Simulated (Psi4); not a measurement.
Interaction energy of CO2 ··· CH4O (SMILES O=C=O and CO). Monomers: optimised at B3LYP-D3(BJ) (def2-TZVP), held rigid. Orientation: lowest of the rigid-body minima from ten starts at GFN2-xTB. R is the distance of the centres of mass, along which the second monomer moves.

Methods: HF/aug-cc-pVDZ, counterpoise-corrected (Psi4); SAPT0/jun-cc-pVDZ, frozen core (Psi4).

Interaction energies in kJ/mol:

```
R / Å  HF/aug-cc-pVDZ
-----  --------------
2.45            73.33
2.63            29.51
2.89             1.80
3.06            -5.01
3.23            -7.67
3.44            -8.21
3.73            -7.12
4.09            -5.27
4.54            -3.46
5.27            -1.81
6.23            -0.86
7.55            -0.37
```

**Question.** What does SAPT0/jun-cc-pVDZ give at the same points?

**Answer.** 2.45: 40.92; 2.63: 6.74; 2.89: -12.18; 3.06: -15.31; 3.23: -15.34; 3.44: -13.62; 3.73: -10.57; 4.09: -7.35; 4.54: -4.65; 5.27: -2.35; 6.23: -1.09; 7.55: -0.46 (kJ/mol).
